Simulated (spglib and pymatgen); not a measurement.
Space group P6₃/mmc (No. 194); a = b = 7.4288 Å, c = 5.5239 Å, α = β = 90.00°, γ = 120.00°

```csv
atom,site,symmetry,x,y,z
Rb,2d,-6m2,0.6667,0.3333,0.2500
Hg,6h,mm2,0.1464,0.2928,0.2500
```

In the conventional cell, repeated periodically, the Rb atom at (0.6667, 0.3333, 0.2500) of the first cell is removed; no atom relaxes.

Question: What space group results, and how do the sites split?

Answer: Hexagonal, point group -6m2 (order 12, from 24), Pearson symbol hP7. (No energy is implied.) Sites in one of the equivalent settings:

Space group P-6m2 (No. 187); a = b = 7.429 Å, c = 5.524 Å, α = β = 90.00°, γ = 120.00°

```
atom  site  symmetry       x       y       z
----  ----  --------  ------  ------  ------
Rb      1d      -6m2  0.3333  0.6667  0.5000
Hg      3j       mm2  0.1464  0.2928  0.0000
Hg      3k       mm2  0.2928  0.1464  0.5000
```

Structure: Materials Project mp-975170, relaxed with DFT. Worked out with spglib and pymatgen to 0.01 Å.
